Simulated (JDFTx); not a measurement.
An input for JDFTx (a modified build) (Ni(100), CANDLE, water, 1 M KF; bohr, hartree) and the course of its log:

```
lattice \
  4.6436280312 0.0000000000 0.0000000000 \
  0.0000000000 4.6436280312 0.0000000000 \
  0.0000000000 0.0000000000 43.4637008664
coords-type Lattice
ion Ni 0.0000000000 0.0000000000 -0.1510934780 0
ion Ni 0.5000000000 0.5000000000 -0.0755467390 0
ion Ni 0.0000000000 0.0000000000 0.0000000000 0
ion Ni 0.5000000000 0.5000000000 0.0755467390 0
ion Ni 0.0000000000 0.0000000000 0.1510934780 0
ion-species pseudo/ni_pbe_v1.4.upf
elec-cutoff 20 100
elec-ex-corr gga-PBE
coulomb-interaction Slab 001
coulomb-truncation-embed 0 0 0
kpoint-folding 10 10 1
elec-smearing Fermi 0.004
elec-n-bands 61
spintype z-spin
elec-initial-magnetization 3.5 no
initial-magnetic-moments Ni 0.7 0.7 0.7 0.7 0.7
elec-initial-charge +0.0603
electronic-scf nIterations 100 energyDiffThreshold 1e-08 mixFraction 0.3
fluid LinearPCM
pcm-variant CANDLE
fluid-solvent H2O
fluid-cation K+ 1
fluid-anion F- 1
fluid-minimize nIterations 400 knormThreshold 1e-11
wavefunction read f0.wfns
elec-initial-eigenvals f0.eigenvals
fluid-initial-state f0.fluidState
dump-name f0_q0.$VAR
dump End State Ecomponents EigStats BandEigs Forces ElecDensity IonicPositions Fillings Kpoints Dtot FluidDebug BoundCharge FluidDensity
```

```
[one cycle in 5 is shown, and the last three; fluid-solver lines are left out]
	FillingsUpdate:  mu: -0.093368602  nElectrons: 90.060300  magneticMoment: [ Abs: 3.89351  Tot: +3.42028 ]
SCF: Cycle:  0   F: -854.393837398255755   dF: +1.746e+00   |Residual|: 5.638e-01   |deigs|: 2.569e-03
	FillingsUpdate:  mu: -0.139170078  nElectrons: 90.060300  magneticMoment: [ Abs: 3.76690  Tot: +3.39271 ]
SCF: Cycle:  5   F: -856.133675590665916   dF: -5.102e-02   |Residual|: 7.771e-02   |deigs|: 3.045e-03
	FillingsUpdate:  mu: -0.156341181  nElectrons: 90.060300  magneticMoment: [ Abs: 3.93605  Tot: +3.41821 ]
SCF: Cycle: 10   F: -856.141692880956612   dF: -7.977e-05   |Residual|: 5.832e-03   |deigs|: 2.100e-03
	FillingsUpdate:  mu: -0.160260344  nElectrons: 90.060300  magneticMoment: [ Abs: 3.91952  Tot: +3.43181 ]
SCF: Cycle: 15   F: -856.141760625193115   dF: +2.427e-06   |Residual|: 1.422e-03   |deigs|: 3.079e-04
	FillingsUpdate:  mu: -0.159862071  nElectrons: 90.060300  magneticMoment: [ Abs: 3.91688  Tot: +3.43452 ]
SCF: Cycle: 20   F: -856.141776115008611   dF: +2.060e-06   |Residual|: 8.283e-04   |deigs|: 4.085e-04
	FillingsUpdate:  mu: -0.159206005  nElectrons: 90.060300  magneticMoment: [ Abs: 3.91433  Tot: +3.43162 ]
SCF: Cycle: 25   F: -856.141779984273740   dF: -6.791e-07   |Residual|: 3.042e-04   |deigs|: 3.524e-04
	FillingsUpdate:  mu: -0.159135469  nElectrons: 90.060300  magneticMoment: [ Abs: 3.91496  Tot: +3.43137 ]
SCF: Cycle: 30   F: -856.141780153141440   dF: -2.274e-07   |Residual|: 1.179e-04   |deigs|: 6.726e-05
	FillingsUpdate:  mu: -0.159135771  nElectrons: 90.060300  magneticMoment: [ Abs: 3.91505  Tot: +3.43137 ]
SCF: Cycle: 35   F: -856.141780188894131   dF: +2.869e-09   |Residual|: 7.123e-05   |deigs|: 3.772e-05
	FillingsUpdate:  mu: -0.159127704  nElectrons: 90.060300  magneticMoment: [ Abs: 3.91505  Tot: +3.43138 ]
SCF: Cycle: 40   F: -856.141780091125611   dF: +1.124e-07   |Residual|: 1.491e-04   |deigs|: 3.637e-05
	FillingsUpdate:  mu: -0.159114308  nElectrons: 90.060300  magneticMoment: [ Abs: 3.91505  Tot: +3.43138 ]
SCF: Cycle: 45   F: -856.141780179274065   dF: +1.975e-08   |Residual|: 4.429e-05   |deigs|: 3.679e-05
	FillingsUpdate:  mu: -0.159140703  nElectrons: 90.060300  magneticMoment: [ Abs: 3.91506  Tot: +3.43138 ]
SCF: Cycle: 50   F: -856.141780207450779   dF: +1.764e-10   |Residual|: 3.329e-05   |deigs|: 3.891e-05
	FillingsUpdate:  mu: -0.159135868  nElectrons: 90.060300  magneticMoment: [ Abs: 3.91506  Tot: +3.43138 ]
SCF: Cycle: 55   F: -856.141780188062057   dF: +2.066e-08   |Residual|: 7.353e-05   |deigs|: 1.819e-05
	FillingsUpdate:  mu: -0.159146795  nElectrons: 90.060300  magneticMoment: [ Abs: 3.91506  Tot: +3.43138 ]
SCF: Cycle: 60   F: -856.141780197130629   dF: -2.826e-08   |Residual|: 4.515e-05   |deigs|: 4.782e-06
	FillingsUpdate:  mu: -0.159140402  nElectrons: 90.060300  magneticMoment: [ Abs: 3.91506  Tot: +3.43138 ]
SCF: Cycle: 65   F: -856.141780206588578   dF: -1.298e-08   |Residual|: 1.947e-05   |deigs|: 8.208e-06
	FillingsUpdate:  mu: -0.159137827  nElectrons: 90.060300  magneticMoment: [ Abs: 3.91504  Tot: +3.43139 ]
SCF: Cycle: 70   F: -856.141780206316866   dF: +1.957e-09   |Residual|: 3.985e-05   |deigs|: 6.846e-06
	FillingsUpdate:  mu: -0.159146553  nElectrons: 90.060300  magneticMoment: [ Abs: 3.91505  Tot: +3.43138 ]
SCF: Cycle: 75   F: -856.141780183120773   dF: -2.600e-07   |Residual|: 7.733e-05   |deigs|: 2.096e-05
	FillingsUpdate:  mu: -0.159136606  nElectrons: 90.060300  magneticMoment: [ Abs: 3.91505  Tot: +3.43138 ]
SCF: Cycle: 80   F: -856.141780205486043   dF: -6.100e-10   |Residual|: 3.752e-05   |deigs|: 6.455e-06
	FillingsUpdate:  mu: -0.159138698  nElectrons: 90.060300  magneticMoment: [ Abs: 3.91505  Tot: +3.43138 ]
SCF: Cycle: 85   F: -856.141780208058321   dF: -1.601e-08   |Residual|: 1.253e-05   |deigs|: 7.599e-06
	FillingsUpdate:  mu: -0.159145295  nElectrons: 90.060300  magneticMoment: [ Abs: 3.91505  Tot: +3.43139 ]
SCF: Cycle: 90   F: -856.141780181595664   dF: -4.510e-09   |Residual|: 7.298e-05   |deigs|: 8.446e-06
	FillingsUpdate:  mu: -0.159120454  nElectrons: 90.060300  magneticMoment: [ Abs: 3.91505  Tot: +3.43138 ]
SCF: Cycle: 95   F: -856.141780193120212   dF: +1.575e-08   |Residual|: 9.768e-05   |deigs|: 1.764e-05
	FillingsUpdate:  mu: -0.159146767  nElectrons: 90.060300  magneticMoment: [ Abs: 3.91505  Tot: +3.43138 ]
SCF: Cycle: 97   F: -856.141780132607096   dF: +7.380e-08   |Residual|: 1.363e-04   |deigs|: 6.575e-06
	FillingsUpdate:  mu: -0.159144693  nElectrons: 90.060300  magneticMoment: [ Abs: 3.91505  Tot: +3.43138 ]
SCF: Cycle: 98   F: -856.141780184724780   dF: -5.212e-08   |Residual|: 7.205e-05   |deigs|: 3.102e-06
	FillingsUpdate:  mu: -0.159144163  nElectrons: 90.060300  magneticMoment: [ Abs: 3.91505  Tot: +3.43138 ]
SCF: Cycle: 99   F: -856.141780190970394   dF: -6.246e-09   |Residual|: 5.792e-05   |deigs|: 5.706e-06
SCF: None of the convergence criteria satisfied after 100 iterations.
IonicMinimize: Iter:   0  F: -856.141780190970394  |grad|_K:  0.000e+00
IonicMinimize: Converged (|grad|_K<1.000000e-04).
```

This run gave no converged result. The loop ran out of cycles short of its threshold. It has stalled and not diverged: the last ten energies span 8e-08 Ha, so the total is near its end, but levels, forces and charges aren't shown converged.
